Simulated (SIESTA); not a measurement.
SIESTA 5.4.2, DFT, PBE, numerical atomic orbitals DZP, PseudoDojo PBE standard norm-conserving (rewritten from UPF to PSML): In2Se3, long cell, atoms displaced (from the phase in space group 2, mp-1017565) (Se6In4), 10 atoms. Basis and mesh were picked for this test and aren't claimed converged.

```yaml
cell: 3.98, 3.98, 19.73 Å; 89.8, 89.9, 60°
distance_to_the_nearest_atom: 2.59 to 2.93 Å
task: scf
k mesh: 6×6×1
PAO.BasisSize: DZP
PAO.EnergyShift: 0.01 Ry
ElectronicTemperature: 300 K
MaxSCFIterations: 200
SCF.Mixer.Method: Pulay
SCF.Mixer.Weight: 0.25
SCF.Mixer.History: 6
SCF.DM.Tolerance: 0.0001
Diag.ParallelOverK: true
SolutionMethod: diagon (default)
Diag.Algorithm: Divide-and-Conquer (default)
SCF.Mix: Hamiltonian (default)
SCF.H.Tolerance: 0.001 eV (default)
SCF.Mixer.Variant: stable (default)
k-points (reference run): 22
basis orbitals (reference run): 180
electrons (reference run): 148
real-space mesh (reference run): 72×72×384
```

```xyz
10
Lattice="3.9754 0.0000 0.0000 1.9861 3.4440 0.0000 0.0329 0.0567 19.7282" Properties=species:S:1:pos:R:3 pbc="T T T"
Se     0.0298     0.0498     0.0161
Se     2.0341     1.1260     3.2033
Se     3.9459     2.3413     6.6563
Se     3.9612     0.0520     9.8720
Se     1.9735     1.2371    13.0589
Se     4.0393     2.3733    16.5293
In     2.0188     1.1658     7.9808
In     4.0025     2.3287     1.8686
In     1.9859     1.1583    17.8386
In     3.9773     2.3133    11.7385
```

Yardstick: the run with MeshCutoff = 1000 Ry, which is not proven converged either. Each setting ran once; only counts and results are compared.

Measured:

```
setting                   mesh  energy against the reference  difference in forces (largest component)  difference in pressure
-------------------  ---------  ----------------------------  ----------------------------------------  ----------------------
the reference        72×72×384                             —                                         —                       —
MeshCutoff = 300 Ry  36×36×216                  −14 meV/atom                                 2.7 meV/Å                0.15 GPa
MeshCutoff = 200 Ry  30×30×180                  −40 meV/atom                                  23 meV/Å                0.41 GPa
```

Task: How far does the result lie from the reference with MeshCutoff = 600 Ry?

Result: mesh: 54×54×300; energy against the reference: −1.3 meV/atom; difference in forces (largest component): 0.94 meV/Å; difference in pressure: 0.0092 GPa. Total energies are compared here; the mesh comes in steps, so neighbouring cutoffs can share one.
